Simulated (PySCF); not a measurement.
H2I2Si, charge -1, doublet, at a GFN2-xTB geometry (a state made from the parent by changing its charge; the spin is typed, not shown lowest) (all electrons, no relativity) (in this run its highest filled SCF level lies above zero, so its values depend strongly on the basis, on diffuse functions most of all); BLYP/3-21G in PySCF.

The PySCF input:
```python
from pyscf import gto, scf, dft

mol = gto.M(
    atom='''
Si   -0.00024782   -0.26846674    0.00989948
I     2.69655740    0.05306073   -0.01444669
I    -2.69645401    0.05895204    0.01031632
H     0.00456522   -1.04473056    1.24278611
H    -0.00657583   -1.13341199   -1.16246897
''',
    basis='3-21g',
    charge=-1,
    spin=1,
    verbose=4,
)

mf = dft.UKS(mol)
mf.xc = 'blyp'
mf.kernel()
```

Output, abridged:

```
PySCF version 2.14.0

[INPUT] verbose = 4
[INPUT] num. atoms = 5
[INPUT] num. electrons = 123
[INPUT] charge = -1
[INPUT] spin (= nelec alpha-beta = 2S) = 1
[INPUT] symmetry False subgroup None
[INPUT] Mole.unit = angstrom
[INPUT] Symbol           X                Y                Z      unit          X                Y                Z       unit  Magmom
[INPUT]  1 Si    -0.000247820000  -0.268466740000   0.009899480000 AA   -0.000468311928  -0.507328612155   0.018707305976 Bohr   0.0
[INPUT]  2 I      2.696557400000   0.053060730000  -0.014446690000 AA    5.095754965169   0.100270247669  -0.027300287506 Bohr   0.0
[INPUT]  3 I     -2.696454010000   0.058952040000   0.010316320000 AA   -5.095559586385   0.111403210084   0.019495019413 Bohr   0.0
[INPUT]  4 H      0.004565220000  -1.044730560000   1.242786110000 AA    0.008627015498  -1.974254632363   2.348525379314 Bohr   0.0
[INPUT]  5 H     -0.006575830000  -1.133411990000  -1.162468970000 AA   -0.012426517742  -2.141838247398  -2.196747981605 Bohr   0.0

nuclear repulsion = 610.568793591162
number of shells = 37
number of NR pGTOs = 195
number of NR cGTOs = 79
basis = 3-21g
ecp = {}

******** <class 'pyscf.dft.uks.UKS'> ********
method = UKS
initial guess = minao
damping factor = 0
level_shift factor = 0
DIIS = <class 'pyscf.scf.diis.CDIIS'>
diis_start_cycle = 1
diis_space = 8
diis_damp = 0
SCF conv_tol = 1e-09
SCF conv_tol_grad = None
SCF max_cycles = 50
direct_scf = True
direct_scf_tol = 1e-13
number electrons alpha = 62  beta = 61
XC library pyscf.dft.libxc version 7.1.2
    S. Lehtola, C. Steigemann, M. J. T. Oliveira, and M. A. L. Marques,  SoftwareX 7, 1–5 (2018)
XC functionals = blyp
    A. D. Becke,  Phys. Rev. A 38, 3098 (1988)
    C. Lee, W. Yang, and R. G. Parr,  Phys. Rev. B 37, 785 (1988)
    B. Miehlich, A. Savin, H. Stoll, and H. Preuss,  Chem. Phys. Lett. 157, 200 (1989)
radial grids:
    Treutler-Ahlrichs [JCP 102, 346 (1995); DOI:10.1063/1.469408] (M4) radial grids

becke partition: Becke, JCP 88, 2547 (1988); DOI:10.1063/1.454033
pruning grids: <function nwchem_prune>
grids dens level: 3
symmetrized grids: False
atomic radii adjust function: <function treutler_atomic_radii_adjust>
small_rho_cutoff = 0
Set gradient conv threshold to 3.16228e-05
tot grids = 82712
init E= -14034.1475045069

cycle= 1 E= -14069.2018376876  delta_E= -35.1  |g|= 0.242  |ddm|= 1.73
cycle= 2 E= -14069.1814024774  delta_E= 0.0204  |g|= 0.265  |ddm|= 1.22
cycle= 3 E= -14069.2403354867  delta_E= -0.0589  |g|= 0.068  |ddm|= 0.762
cycle= 4 E= -14069.2457305948  delta_E= -0.0054  |g|= 0.00764  |ddm|= 0.199
cycle= 5 E= -14069.2457728612  delta_E= -4.23e-05  |g|= 0.00185  |ddm|= 0.0191
cycle= 6 E= -14069.2457767982  delta_E= -3.94e-06  |g|= 0.000242  |ddm|= 0.00614
cycle= 7 E= -14069.2457768737  delta_E= -7.55e-08  |g|= 4.79e-05  |ddm|= 0.000813
cycle= 8 E= -14069.2457768778  delta_E= -4.07e-09  |g|= 5.47e-06  |ddm|= 0.000194
cycle= 9 E= -14069.2457768778  delta_E= -3.27e-11  |g|= 7.44e-07  |ddm|= 2.55e-05
Extra cycle  E= -14069.2457768778  delta_E= 9.09e-12  |g|= 2.37e-07  |ddm|= 3.39e-06
converged SCF energy = -14069.2457768778  <S^2> = 0.75069546  2S+1 = 2.0006953
```
